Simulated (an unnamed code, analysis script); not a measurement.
# Collinear and non-collinear states of a zigzag Fe chain, bond 2.202 Å

Do the moments of a zigzag Fe chain, bond 2.202 Å prefer to cant? Several patterns are started on spinors.

Method: PBE, PAW set soft_1, in the unnamed code.

## 1. Set-up

The cell holds 4 atoms: 4 Fe. Its edges and angles: a = 12.000 Å, b = 12.000 Å, c = 5.285 Å, α = 90.0°, β = 90.0°, γ = 90.0°. It derives from Fe. An idealised lattice of chosen spacing, in vacuum. Vacuum lies along a and b. The structure's axis is c.

## 2. The collinear state

First a free collinear run, to see which state the typed moments lead to.

input.yaml

```yaml
crystal:
  lattice:
    - [12.0, 0.0, 0.0]
    - [0.0, 12.0, 0.0]
    - [0.0, 0.0, 5.2848]
  atoms:
    - { symbol: Fe, position: [0.4266, 0.5, 0.0], spin: 2.8 }
    - { symbol: Fe, position: [0.4266, 0.5, 0.5], spin: 2.8 }
    - { symbol: Fe, position: [0.5734, 0.5, 0.25], spin: 2.8 }
    - { symbol: Fe, position: [0.5734, 0.5, 0.75], spin: 2.8 }
magnetization:
  spin_polarized: true
kpoints:
  mp_grid: { grid: [1, 1, 4] }
hamiltonian:
  xc: pbe
  pseudopotentials: { kind: paw, paw: { folder: soft_1 } }
scf:
  occupations: { method: fermi_dirac, width: 0.05 }
  max_iter: 120
  convergence: { dr2_threshold: 1.0e-08 }
  lower_state_search: "off"
output:
  write_density: true
  write_potential: true
  elf: true
  volumetric_format: npy
```

Command:

```
dft run input.yaml --threads 4 --pin off --max-ram 16384MiB --backend cpu --events-out ev --progress --plain --runs-dir out
```

Numbers of over 12 decimals in the logs are rounded to 6 here.

The log of the run:

```text
Engine: dft, aarch64-unknown-linux-gnu
Pseudopotentials: kind: paw
Pseudopotential: Fe, paw, valence charge 16, recommended cutoff 420 eV (normal), soft_1/Fe.paw
Functional definition: PBE
  parameter kappa = 0.804
  parameter beta = 0.066725
  exchange = pbe_x(kappa = kappa, mu = beta*pi^2/3)
  correlation = pbe_c(beta = beta)
Crystal: 4 atoms, lattice volume = 761.011 Å³
Basis set: ecut = 420 eV, 14833 PW (Γ)
Bands: 46, of which v1, the nominal top of the filled ones, is band 32 counted from 1 (31 counted from 0)
Symmetry: 16 space group operations
Space group: Pmma (ITA 51), of the structure as read, at distance tolerance 9.1e-5 Å
Magnetic group: BNS 51.289 (UNI 387), of the structure as read, at distance tolerance 9.1e-5 Å
k-points: 3 of 4
Non-local potential: Fe, projectors of the file, l = 0: 3, l = 1: 2, l = 2: 3, l = 3: 1
PAW form: soft (Blöchl's): semilocal exchange-correlation on the pseudo side does not see the compensation charge
PAW one-centre angular grid: Fe, 590 points (default); XC on 64 Gauss nodes
Initial density: superposition of atomic densities (neutral atoms: chi_scale 0, normalization atom)
Starting moments: Σ|m| = 11.2 μB on 4 of 4 sites
Initial wavefunctions: pseudopotential atomic-orbital guess
Functional: x = pbe(κ = 0.804, μ = 0.219515), c = pbe(β = 0.066725)
SCF iter   1: F=—  HF=-17917.788687 eV  |F-HF|=—  |Δ(HF+E_count)|=         —  Δρ=2.25e-2 (↑2.25e-2 ↓1.87e-2)  dr2=2.22e1  dr2_m=3.29e-1  M=11.439 μB ∫|m|=11.460 μB  β_m=1.00  ethr=3.10e-3  ⟨swp⟩=9.7  Hψ=1326  notcnv=0
preconditioner: auto → LDOS  [metal: Δε(μ)=0.050 eV  Ē_g=5.703 eV  σ=0.050 eV  W_gap=0.24  n_scr=78 (ndim 8)  ℏωp=7.6 eV  f_vac=0.794  D(μ)=5.46/eV (n_scr^D=12)]
spin=Collinear: LDOS preconditioning applied to the charge; magnetization (m = ρ↑ − ρ↓) channel mixes plain (no charge-response kernel on spin).
SCF iter   2: F=—  HF=-17913.674222 eV  |F-HF|=—  |Δ(HF+E_count)|=    4.11e0  Δρ=1.19e-2 (↑1.19e-2 ↓7.52e-3)  dr2=6.63e0  dr2_m=9.36e-2  M=11.545 μB ∫|m|=11.777 μB  β_m=1.00  ethr=3.10e-3  ⟨swp⟩=3.2  Hψ=560  notcnv=0  defer=24
preconditioner: auto → Resta (q_TF=auto, 1.806 Å⁻¹)  ε∞=3.3  [insulator: Δε(μ)=0.154 eV  Ē_g=4.984 eV  σ=0.050 eV  W_gap=0.65  n_scr=78 (ndim 8)  ℏωp=7.6 eV  f_vac=0.802  D(μ)=3.95/eV (n_scr^D=8)  ε∞_Penn≈3.3  vacuum switching on, ρ_ref=1.8e-3 e/Å³]
spin=Collinear: Resta preconditioning applied to the charge; magnetization (m = ρ↑ − ρ↓) channel mixes plain (no charge-response kernel on spin).
SCF iter   3: F=—  HF=-17912.677301 eV  |F-HF|=—  |Δ(HF+E_count)|=   9.97e-1  Δρ=9.54e-3 (↑5.79e-3 ↓9.54e-3)  dr2=1.35e0  dr2_m=1.51e-1  M=12.777 μB ∫|m|=13.025 μB  β_m=1.00  ethr=3.10e-3  ⟨swp⟩=4.2  Hψ=516  notcnv=0  defer=24
SCF iter   4: F=—  HF=-17912.895416 eV  |F-HF|=—  |Δ(HF+E_count)|=   2.18e-1  Δρ=5.03e-3 (↑5.03e-3 ↓3.50e-3)  dr2=1.20e0  dr2_m=1.25e-2  M=12.806 μB ∫|m|=13.120 μB  β_m=1.00  ethr=2.11e-3  ⟨swp⟩=3.5  Hψ=547  notcnv=0  defer=19
SCF iter   5: F=—  HF=-17912.744956 eV  |F-HF|=—  |Δ(HF+E_count)|=   1.50e-1  Δρ=1.66e-3 (↑1.66e-3 ↓8.98e-4)  dr2=9.18e-3  dr2_m=8.09e-3  M=12.998 μB ∫|m|=13.371 μB  β_m=1.00  ethr=1.87e-3  ⟨swp⟩=3.2  Hψ=443  notcnv=0  defer=19
SCF iter   6: F=—  HF=-17912.795429 eV  |F-HF|=—  |Δ(HF+E_count)|=   5.05e-2  Δρ=6.35e-4 (↑6.35e-4 ↓5.90e-4)  dr2=8.27e-3  dr2_m=3.48e-4  M=12.998 μB ∫|m|=13.414 μB  β_m=1.00  ethr=1.43e-5  ⟨swp⟩=2.2  Hψ=551  notcnv=0  defer=21
SCF iter   7: F=—  HF=-17912.830362 eV  |F-HF|=—  |Δ(HF+E_count)|=   3.49e-2  Δρ=4.09e-4 (↑4.09e-4 ↓2.72e-4)  dr2=5.16e-3  dr2_m=2.74e-4  M=12.999 μB ∫|m|=13.428 μB  β_m=1.00  ethr=1.29e-5  ⟨swp⟩=2.0  Hψ=414  notcnv=0  defer=21
SCF iter   8: F=—  HF=-17912.845359 eV  |F-HF|=—  |Δ(HF+E_count)|=   1.50e-2  Δρ=1.25e-4 (↑1.25e-4 ↓1.23e-4)  dr2=1.46e-4  dr2_m=5.65e-5  M=12.999 μB ∫|m|=13.438 μB  β_m=1.00  ethr=8.06e-6  ⟨swp⟩=2.0  Hψ=411  notcnv=0  defer=21
SCF iter   9: F=—  HF=-17912.853399 eV  |F-HF|=—  |Δ(HF+E_count)|=   8.04e-3  Δρ=8.42e-5 (↑7.38e-5 ↓8.42e-5)  dr2=5.70e-5  dr2_m=3.17e-5  M=12.999 μB ∫|m|=13.444 μB  β_m=0.30  ethr=2.28e-7  ⟨swp⟩=2.0  Hψ=460  notcnv=0  defer=21
Mixer restart at iter 9: flushing history
spin-set hold released at iteration 9 (site moments contracting): the magnetisation degrees of freedom join the quasi-Newton model from the next iteration; the mixer history was flushed
SCF iter  10: F=—  HF=-17912.857819 eV  |F-HF|=—  |Δ(HF+E_count)|=   4.42e-3  Δρ=9.59e-5 (↑9.29e-5 ↓9.59e-5)  dr2=3.69e-5  dr2_m=5.51e-5  M=12.999 μB ∫|m|=13.447 μB  β_m=0.65  ethr=8.90e-8  ⟨swp⟩=2.0  Hψ=448  notcnv=0  defer=21
SCF iter  11: F=—  HF=-17912.862325 eV  |F-HF|=—  |Δ(HF+E_count)|=   4.51e-3  Δρ=9.35e-5 (↑4.61e-5 ↓9.35e-5)  dr2=1.85e-5  dr2_m=3.34e-5  M=12.999 μB ∫|m|=13.456 μB  β_m=0.82  ethr=5.77e-8  ⟨swp⟩=3.0  Hψ=482  notcnv=0  defer=21
SCF iter  12: F=—  HF=-17912.862373 eV  |F-HF|=—  |Δ(HF+E_count)|=   4.82e-5  Δρ=1.08e-4 (↑1.08e-4 ↓5.24e-5)  dr2=1.47e-4  dr2_m=5.56e-6  M=12.999 μB ∫|m|=13.457 μB  β_m=0.60  ethr=2.89e-8  ⟨swp⟩=2.2  Hψ=455  notcnv=0  defer=21  recentre
SCF iter  13: F=—  HF=-17912.862336 eV  |F-HF|=—  |Δ(HF+E_count)|=   3.67e-5  Δρ=1.60e-5 (↑2.04e-6 ↓1.60e-5)  dr2=1.57e-6  dr2_m=5.17e-7  M=12.999 μB ∫|m|=13.458 μB  β_m=0.66  ethr=2.89e-8  ⟨swp⟩=2.0  Hψ=451  notcnv=0  defer=21
SCF iter  14: F=—  HF=-17912.862538 eV  |F-HF|=—  |Δ(HF+E_count)|=   2.02e-4  Δρ=1.80e-6 (↑1.03e-6 ↓1.80e-6)  dr2=1.62e-8  dr2_m=1.00e-8  M=12.999 μB ∫|m|=13.458 μB  β_m=0.83  ethr=2.45e-9  ⟨swp⟩=2.0  Hψ=354  notcnv=0  defer=21
SCF iter  15: F=-17912.862539 eV  HF=-17912.862539 eV  |F-HF|=3.86e-10  |Δ(HF+E_count)|=   3.34e-8  Δρ=3.18e-7 (↑1.04e-7 ↓3.18e-7)  dr2=4.77e-10  dr2_m=2.03e-10  M=12.999 μB ∫|m|=13.458 μB  ethr=1.56e-11  ⟨swp⟩=13.7  Hψ=1071  notcnv=0
SCF 1 converged in 15 iterations: F = -17912.862539 eV  dr2 = 4.77e-10
  greatest PAW one-centre occupation: 1.002 electrons in one spin orbital (limit 2), on the Fe atom at site 3 (counted from 0), in its partial waves of l = 1
WARN: The output density's exchange-correlation potential varies sharply where the density is thin. Do not read a vacuum level from v_tot or v_xc, or from such a field of the output density. On a cell that repeats whose density bears no net charge and no dipole along the vacuum's axis use v_es (v_loc + v_h of the components); under efield.dipole_correction with no amplitude use v_es + v_field, which holds any externa [...]
SCF converged after 15 iterations
Magnetization: 12.9994 μB (38.4997 up, 25.5003 down)
Absolute magnetization: 13.4613 μB (∫|ρ↑−ρ↓|, with the PAW one-centre terms)
Spin contamination: 0.1735 ħ² per cell (⟨S²⟩ above its minimum at these occupations)
Per-site moments (μB) at R_I (Å): [(2.813376, 0.908325), (2.813376, 0.908325), (2.813376, 0.908325), (2.813376, 0.908325)]
Free energy (F): -17912.862539 eV
Harris-Foulkes:  -17912.862539 eV  (|F-HF|=3.86e-10)
Internal energy: -17912.841922 eV  (E = F + TS)
E sigma→0 (E₀):  -17912.852230 eV
Entropy (-TS):   -0.020617 eV (-5.154 meV/atom)
Fermi energy:    -2.508668 eV
--- Per-component energies (eV) ---
  E_band       = -2190.547677
  E_kinetic    = 1313.519489
  E_local      = -34005.339912  (includes V_loc(G=0)·N_el)
  E_nonlocal   = 1187.503503
  E_hartree    = 15600.736889
  E_xc         = -428.908056
  E_vxc        = -549.606277  (∫ρ·V_xc dr)
  E_paw        = -5549.229566  (= ΣΔE_a)
  E_vpaw       = -1338.096210  (= ΣTr[D̂ρ^β])
  E_aug_tail   = -0.004135  (compensation charges beyond the density's cutoff)
  E_ewald      = 3968.879867
  E_smearing   = -0.020617  (= −TS)
  E_closure    = -0.000000  (closes the sum)
  Σ components = -17912.862539   (vs F -17912.862539, Δ=0.00e0)
--- Band table (eV; the first three rows and the last of 6) ---
  k-point 0 ↑: bands = [... 28 lower, -4.4375, -4.3982, -4.3800, -4.1968, -4.1968, -4.0960, -4.0960, -3.8181, ... 10 higher]
  k-point 1 ↑: bands = [... 28 lower, -4.3791, -4.3776, -4.3758, -4.3079, -4.1041, -4.0828, -4.0283, -3.8703, ... 10 higher]
  k-point 2 ↑: bands = [... 28 lower, -4.4159, -4.4159, -4.3851, -4.3851, -4.3098, -4.3098, -3.9801, -3.9801, ... 10 higher]
  k-point 2 ↓: bands = [... 28 lower, -1.6943, -1.6943, -1.5788, -1.5788, -1.2813, -1.2813, -0.9149, -0.9149, ... 10 higher]
```

Run time: 8.2 s. Hardware: 4 threads of Arm Neoverse V1, shared host; peak memory 1 GiB.

Spin moment in the atom's sphere by atom:

| atom | spin moment in the atom's sphere (μB) |
| --- | --- |
| Fe1 | 2.81 |
| Fe2 | 2.81 |
| Fe3 | 2.81 |
| Fe4 | 2.81 |

Tables count atoms from 1; parts of the log count from 0.

The run ends ferromagnetic, with a net moment of 13.0 μB a cell. Only this order was typed.

Spin density in the ca plane at fractional y = 0.500, with atoms of Fe within 0.2 Å of it.

Ten even steps from '0' (0.0 e/Å³) to '9' (5.1 e/Å³), each cell a mean:
```
000000000000000
000000000000000
000000000000000
000000000000000
000000000000000
000000000000000
000000000000000
000000000000000
000000000001000
001561000037300
002672000048400
000000000001000
310000132000002
940000397100016
310000132000002
000000000000000
000000000000000
000000000000000
000000000000000
000000000000000
000000000000000
000000000000000
000000000000000
000000000000000
```
Columns run along c (5.3 Å), rows up along a (12.0 Å). Atoms in or near the plane, at fractional coordinates: Fe at (0.00, 0.43), Fe at (0.50, 0.43), Fe at (0.25, 0.57), Fe at (0.75, 0.57).

Valence density in the ca plane at fractional y = 0.500, with atoms of Fe within 0.2 Å of it. It is the smooth field of the valence electrons, not physical close to the nuclei.

Ten steps, logarithmic in the rise over the least value, from '_' (0 e/Å³) to '@' (26 e/Å³), each cell a mean:
```
______________________________
______________________________
______________________________
______________________________
______________________________
______________________________
______________________________
______________________________
__..::====::..__....--==--....
..::**%%@@**::....--%%@@%%==..
..::**@@@@**::..::==%%@@%%==::
::::--==++--::::::::==++==::::
##++--::::::++##**==::::::==**
@@%%==....--##@@@@**::..::++@@
##**::....::++####==......==##
::....____....::::..______..::
______________________________
______________________________
______________________________
______________________________
______________________________
______________________________
______________________________
______________________________
```
Columns run along c (5.3 Å), rows up along a (12.0 Å). Atoms in or near the plane, at fractional coordinates: Fe at (0.00, 0.43), Fe at (0.50, 0.43), Fe at (0.25, 0.57), Fe at (0.75, 0.57).

ELF in the ca plane at fractional y = 0.500, with atoms of Fe within 0.2 Å of it. It is the smooth field of the valence electrons, not physical close to the nuclei.

Ten even steps from '0' (0.00) to '9' (0.87), each cell a mean:
```
000000000000000
000000000000000
000000000000000
000000000000000
111111111111111
332222233222223
443223444322234
432112344321224
322332233223223
324784232268632
424884233268632
322332233233323
532332354333334
962332698423238
642232465323235
222342222234322
223443222344432
223443222334332
122222211222221
111111111111111
000000000000000
000000000000000
000000000000000
000000000000000
```
Columns run along c (5.3 Å), rows up along a (12.0 Å). Atoms in or near the plane, at fractional coordinates: Fe at (0.00, 0.43), Fe at (0.50, 0.43), Fe at (0.25, 0.57), Fe at (0.75, 0.57).

## 3. The same state on a denser mesh

Levels at the Fermi energy are partly filled, so moments and energy differences can hang on the k-mesh, and the state is solved again on a denser one.

input.yaml, the sections that differ from step 2:

```yaml
crystal:
  lattice:
    - [12.0, 0.0, 0.0]
    - [0.0, 12.0, 0.0]
    - [0.0, 0.0, 5.2848]
  atoms:
    - { symbol: Fe, position: [0.4266, 0.5, 0.0], spin: 2.81 }
    - { symbol: Fe, position: [0.4266, 0.5, 0.5], spin: 2.81 }
    - { symbol: Fe, position: [0.5734, 0.5, 0.25], spin: 2.81 }
    - { symbol: Fe, position: [0.5734, 0.5, 0.75], spin: 2.81 }
kpoints:
  mp_grid: { grid: [1, 1, 20] }
basis:
  ecutwfc: 420.0
checkpoint:
  read: start
  write: ck
  compress: false
  write_wavefunctions: false
  write_every: 100000
# magnetization, hamiltonian, scf: as in step 2
# output: removed
```

The log of the run:

```text
[...]
Absolute magnetization: 13.3388 μB (∫|ρ↑−ρ↓|, with the PAW one-centre terms)
[...]
Per-site moments (μB) at R_I (Å): [(2.790016, 0.908325), (2.790016, 0.908325), (2.790016, 0.908325), (2.790016, 0.908325)]
Free energy (F): -17912.821152 eV
[...]
Internal energy: -17912.788833 eV  (E = F + TS)
E sigma→0 (E₀):  -17912.804992 eV
Entropy (-TS):   -0.032319 eV (-8.080 meV/atom)
Fermi energy:    -2.535389 eV
[...]
[key lines of the parts left out:]
SCF converged after 7 iterations
Magnetization: 12.8183 μB (38.4092 up, 25.5908 down)
```

The job ended after 11 s (4 threads; peak memory 1.4 GiB).

Spin moment in the atom's sphere by atom:

| atom | spin moment in the atom's sphere (μB) |
| --- | --- |
| Fe1 | 2.79 |
| Fe2 | 2.79 |
| Fe3 | 2.79 |
| Fe4 | 2.79 |

The run ends ferromagnetic, with a net moment of 12.8 μB a cell, against 13.0 μB on the first mesh.

Signs and angles in the names of the patterns follow the order of the magnetic atoms in the input, which need not be their order in space.

In the spinor runs that follow the search for lower states is off.

## 4. Start: ferro

The parallel pattern comes first.

input.yaml, the sections that differ from step 3:

```yaml
crystal:
  lattice:
    - [12.0, 0.0, 0.0]
    - [0.0, 12.0, 0.0]
    - [0.0, 0.0, 5.2848]
  atoms:
    - { symbol: Fe, position: [0.4266, 0.5, 0.0], spin: 2.79, spin_axis: [0.0, 0.0, 1.0] }
    - { symbol: Fe, position: [0.4266, 0.5, 0.5], spin: 2.79, spin_axis: [0.0, 0.0, 1.0] }
    - { symbol: Fe, position: [0.5734, 0.5, 0.25], spin: 2.79, spin_axis: [0.0, 0.0, 1.0] }
    - { symbol: Fe, position: [0.5734, 0.5, 0.75], spin: 2.79, spin_axis: [0.0, 0.0, 1.0] }
magnetization:
  noncollinear: true
# kpoints, hamiltonian, scf, basis: as in step 3
# checkpoint: removed
```

Command:

```
dft run input.yaml --threads 2 --pin off --max-ram 8192MiB --backend cpu --events-out ev --progress --plain --runs-dir out
```

The log of the run:

```text
[...]
Crystal: 4 atoms, lattice volume = 761.011 Å³
Basis set: ecut = 420 eV, 14833 PW (Γ)
Bands: 78, of which v1, the nominal top of the filled ones, is band 64 counted from 1 (63 counted from 0)
Symmetry: 16 space group operations + 16 with time reversal
Moments: of one size on atoms that these operations exchange, one fixing the others by the rotation that the starting moments gave each, and all in one plane where the starting moments lie in one or along one axis (crystal.symmetry.detect: false holds none)
k-points: 11 of 20
[...]
Starting moments: Σ|m| = 11.16 μB on 4 of 4 sites
[...]
SCF iter   1: F=—  HF=-17917.840359 eV  |F-HF|=—  |Δ(HF+E_count)|=         —  Δρ=3.96e-2  dr2=2.26e1  dr2_m=2.66e-1  ethr=3.10e-3  |M|=1.11e1 ∫|m|=1.12e1 μB  |m|>n=2.3e-1 m-floor=0.0e0 τ_xc=0.0e0  β_m=1.00  ⟨swp⟩=8.9  Hψ=3588  notcnv=0
[...]
SCF iter  12: F=-17912.821152 eV  HF=-17912.821152 eV  |F-HF|=7.71e-9  |Δ(HF+E_count)|=   2.49e-7  Δρ=1.60e-6  dr2=4.18e-9  dr2_m=4.46e-9  ethr=1.56e-11  |M|=1.28e1 ∫|m|=1.33e1 μB  |m|>n=5.7e-2 m-floor=0.0e0 τ_xc=0.0e0  ⟨swp⟩=3.9  Hψ=2424  notcnv=0
SCF 1 converged in 12 iterations: F = -17912.821152 eV  dr2 = 4.18e-9
[...]
SCF converged after 12 iterations
Stability not checked: this state was not tested for a lower state beside it, because this non-collinear magnet's GGA is evaluated by the locally collinear projection, under which the energy is not smooth in the magnetisation (locally_collinear_gga; see scf.lower_state_search)
Magnetization: |M| = 12.8183 μB,  M = (+0.0000, +0.0000, +12.8183) μB
Absolute magnetization: 13.3387 μB (∫|m|, with the PAW one-centre terms)
Moment direction: held on its axis by an average over the rotations of spin about it
  site 0: m = (+0.0000, +0.0000, +2.7900) μB, |m| = 2.7900 μB  (R = 0.91 Å)
  site 1: m = (+0.0000, +0.0000, +2.7900) μB, |m| = 2.7900 μB  (R = 0.91 Å)
  site 2: m = (+0.0000, +0.0000, +2.7900) μB, |m| = 2.7900 μB  (R = 0.91 Å)
  site 3: m = (+0.0000, +0.0000, +2.7900) μB, |m| = 2.7900 μB  (R = 0.91 Å)
Free energy (F): -17912.821152 eV
[...]
Internal energy: -17912.788831 eV  (E = F + TS)
E sigma→0 (E₀):  -17912.804991 eV
Entropy (-TS):   -0.032320 eV (-8.080 meV/atom)
Fermi energy:    -2.535381 eV
[...]
```

Wall time 93 s (2 threads); peak memory 2.1 GiB.

It ends ferromagnetic; the largest site carries 2.79 μB.

Spin moment in the atom's sphere by atom:

| atom | x (μB) | y (μB) | z (μB) | size |
| --- | --- | --- | --- | --- |
| Fe1 | 0.00 | 0.00 | 2.79 | 2.79 |
| Fe2 | 0.00 | 0.00 | 2.79 | 2.79 |
| Fe3 | 0.00 | 0.00 | 2.79 | 2.79 |
| Fe4 | 0.00 | 0.00 | 2.79 | 2.79 |

## 5. Start: random 1

Random directions favour no pattern, so the moments can find one that was not thought of.

input.yaml, the sections that differ from step 4:

```yaml
crystal:
  lattice:
    - [12.0, 0.0, 0.0]
    - [0.0, 12.0, 0.0]
    - [0.0, 0.0, 5.2848]
  atoms:
    - { symbol: Fe, position: [0.4266, 0.5, 0.0], spin: 2.79, spin_axis: [-0.501662, 0.714102, 0.488256] }
    - { symbol: Fe, position: [0.4266, 0.5, 0.5], spin: 2.79, spin_axis: [0.175751, -0.82926, -0.530508] }
    - { symbol: Fe, position: [0.5734, 0.5, 0.25], spin: 2.79, spin_axis: [0.161839, 0.062717, -0.984822] }
    - { symbol: Fe, position: [0.5734, 0.5, 0.75], spin: 2.79, spin_axis: [-0.877617, 0.256762, -0.404799] }
output:
  write_density: true
  write_potential: true
  elf: true
  volumetric_format: npy
# kpoints, hamiltonian, scf, basis, magnetization: as in step 4
```

The log of the run:

```text
[...]
Crystal: 4 atoms, lattice volume = 761.011 Å³
Basis set: ecut = 420 eV, 14833 PW (Γ)
Bands: 78, of which v1, the nominal top of the filled ones, is band 64 counted from 1 (63 counted from 0)
Symmetry: 2 space group operations
[...]
k-points: 20
[...]
Starting moments: Σ|m| = 11.16 μB on 4 of 4 sites
[...]
k-point 0: bands = [... 60 lower, -2.9741, -2.9413, -2.8410, -1.9520, -1.8267, -1.6370, -1.6370, -1.5984, ... 10 higher]
  k-point 1: bands = [... 60 lower, -2.9923, -2.9359, -2.8623, -1.9287, -1.8013, -1.6814, -1.6725, -1.6724, ... 10 higher]
  k-point 2: bands = [... 60 lower, -3.0419, -2.9226, -2.9197, -1.8640, -1.7927, -1.7713, -1.7590, -1.7274, ... 10 higher]
  k-point 19: bands = [... 60 lower, -2.9923, -2.9359, -2.8623, -1.9287, -1.8013, -1.6814, -1.6725, -1.6724, ... 10 higher]
[key lines of the parts left out:]
SCF converged after 52 iterations
Magnetization: |M| = 12.8183 μB,  M = (-7.7391, +1.9371, -10.0331) μB
Free energy (F): -17912.821152 eV
Fermi energy:    -2.535383 eV
```

The job ended after 14 min (2 threads; peak memory 3.4 GiB; 28 min of CPU time).

It ends ferromagnetic; the largest site carries 2.79 μB.

Spin moment in the atom's sphere by atom:

| atom | x (μB) | y (μB) | z (μB) | size |
| --- | --- | --- | --- | --- |
| Fe1 | -1.68 | 0.42 | -2.18 | 2.79 |
| Fe2 | -1.68 | 0.42 | -2.18 | 2.79 |
| Fe3 | -1.68 | 0.42 | -2.18 | 2.79 |
| Fe4 | -1.68 | 0.42 | -2.18 | 2.79 |

(Continued in part 2 of 2.)

[Logs and program files are shortened in this print: banners, set-up blocks, solver, clock and traceback lines can be left out without a mark of their own.]

[Logs are printed without paths, hosts, clocks, repeated set-up lines and the standing remarks that a program may print on its own settings, such as how far it seeks lower states.]

[Hosts, paths, dates, database ids (printed as entryN), source tags and the programs' standing remarks are cut or masked in the printed files.]
